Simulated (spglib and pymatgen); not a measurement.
This cell was written in a non-standard basis with a shifted origin.

```yaml
crystal:
  lattice:
    - [4.53267, 7.85081, 0.00000]
    - [-4.53267, 7.85081, 0.00000]
    - [-9.06534, 0.00000, 8.65023]
  atoms:
    - { symbol: Ho, position: [0.51598, 0.54551, 0.15275] }
    - { symbol: Ho, position: [0.34931, 0.37884, 0.65275] }
    - { symbol: Ho, position: [0.01598, 0.04551, 0.65275] }
    - { symbol: Ho, position: [0.18265, 0.21218, 0.15275] }
    - { symbol: Zn, position: [0.58792, 0.63477, 0.38589] }
    - { symbol: Zn, position: [0.15578, 0.57632, 0.15275] }
    - { symbol: Zn, position: [0.37618, 0.01470, 0.65275] }
    - { symbol: Zn, position: [0.37618, 0.71612, 0.65275] }
    - { symbol: Zn, position: [0.26598, 0.29551, 0.40275] }
    - { symbol: Zn, position: [0.26598, 0.79551, 0.40275] }
    - { symbol: Zn, position: [0.84537, 0.18531, 0.15275] }
    - { symbol: Zn, position: [0.94404, 0.95625, 0.41961] }
    - { symbol: Zn, position: [0.76598, 0.29551, 0.90275] }
    - { symbol: Zn, position: [0.54679, 0.18531, 0.15275] }
    - { symbol: Zn, position: [0.41032, 0.97357, 0.88589] }
    - { symbol: Zn, position: [0.58792, 0.15117, 0.38589] }
    - { symbol: Zn, position: [0.76598, 0.79551, 0.90275] }
    - { symbol: Zn, position: [0.12164, 0.10105, 0.91961] }
    - { symbol: Zn, position: [0.52973, 0.86510, 0.49983] }
    - { symbol: Zn, position: [0.83557, 0.55926, 0.80567] }
    - { symbol: Zn, position: [0.76598, 0.79551, 0.40275] }
    - { symbol: Zn, position: [0.00223, 0.72592, 0.30567] }
    - { symbol: Zn, position: [0.68659, 0.40571, 0.65275] }
    - { symbol: Zn, position: [0.54679, 0.87490, 0.15275] }
    - { symbol: Zn, position: [0.41032, 0.48997, 0.88589] }
    - { symbol: Zn, position: [0.07152, 0.15117, 0.38589] }
    - { symbol: Zn, position: [0.98517, 0.71612, 0.65275] }
    - { symbol: Zn, position: [0.84537, 0.57632, 0.15275] }
    - { symbol: Zn, position: [0.98517, 0.40571, 0.65275] }
    - { symbol: Zn, position: [0.12164, 0.61745, 0.91961] }
    - { symbol: Zn, position: [0.46044, 0.43985, 0.41961] }
    - { symbol: Zn, position: [0.15578, 0.87490, 0.15275] }
    - { symbol: Zn, position: [0.68659, 0.01470, 0.65275] }
    - { symbol: Zn, position: [0.69639, 0.03176, 0.99983] }
    - { symbol: Zn, position: [0.94404, 0.43985, 0.41961] }
    - { symbol: Zn, position: [0.92672, 0.97357, 0.88589] }
    - { symbol: Zn, position: [0.60524, 0.61745, 0.91961] }
    - { symbol: Zn, position: [0.26598, 0.29551, 0.90275] }
```

### Question
What is the symmetry of this crystal? Give space group, standard cell and sites.

### Answer
Hexagonal, point group 6/mmm, Pearson symbol hP38; the primitive cell holds 38 atoms. Sites, in one of the equivalent choices of origin:

Space group P6₃/mmc (No. 194); a = b = 9.0653 Å, c = 8.6502 Å, α = β = 90.00°, γ = 120.00°

```json
[
 {"atom": "Ho", "site": "2b", "symmetry": "-6m2", "x": "0.0000", "y": "0.0000", "z": "0.2500"},
 {"atom": "Ho", "site": "2d", "symmetry": "-6m2", "x": "0.6667", "y": "0.3333", "z": "0.2500"},
 {"atom": "Zn", "site": "4f", "symmetry": "3m.", "x": "0.3333", "y": "0.6667", "z": "0.0971"},
 {"atom": "Zn", "site": "6g", "symmetry": ".2/m.", "x": "0.5000", "y": "0.5000", "z": "0.5000"},
 {"atom": "Zn", "site": "12j", "symmetry": "m..", "x": "0.0308", "y": "0.3602", "z": "0.2500"},
 {"atom": "Zn", "site": "12k", "symmetry": ".m.", "x": "0.3224", "y": "0.1612", "z": "0.0169"}
]
```

The structure is the DFT-relaxed one (GGA, GGA+U or r2SCAN) of Materials Project entry mp-1200616. Analysis: spglib and pymatgen, 0.01 Å.
